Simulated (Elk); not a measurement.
Band structure of MgGa (P4/mmm, 2 atoms in the cell).

```
MgGa
1.0
    3.03055     0.00000     0.00000
    0.00000     3.03055     0.00000
    0.00000     0.00000     3.98797
Mg Ga
1 1
Direct
  0.50000   0.50000   0.50000
  0.00000   0.00000   0.00000
```

Computed with PBEsol, all-electron FP-LAPW, Elk's shipped species files, LAPW+lo basis (Elk 10.2.4).

Settings: xctype = 22; rgkmax = 8; swidth = 0.00183747 Ha; ngridk = 7 7 6; gmaxvr = 16 1/bohr; nxoapwlo = 1; maxscl = 100.

The starting cell comes from a database of computed structures (which also holds hypothetical and non-ambient phases and stackings), without a prior relaxation at this level. Values depend on the basis (sphere radii, cutoffs, local orbitals), which need not be converged.

Levels in eV from the Fermi level, bands 8 to 15:
| point | 8 | 9 | 10 | 11 | 12 | 13 | 14 | 15 |
|---|---|---|---|---|---|---|---|---|
| Γ | -14.62 | -14.57 | -9.87 | -0.80 | 1.02 | 5.55 | 5.55 | 6.88 |
| X | -14.61 | -14.59 | -6.46 | -4.79 | 2.06 | 4.40 | 4.88 | 5.28 |
| M | -14.61 | -14.49 | -3.01 | -1.87 | -1.87 | 1.34 | 5.29 | 7.52 |
| Z | -14.63 | -14.57 | -8.40 | -6.11 | 6.61 | 6.61 | 8.35 | 9.87 |
| R | -14.62 | -14.56 | -5.13 | -3.33 | -2.85 | -0.75 | 9.49 | 12.35 |
| A | -14.58 | -14.49 | -1.57 | -0.54 | -0.54 | 0.45 | 1.97 | 1.97 |

Bands cross the Fermi level along this path, so the cell is metallic at this level.
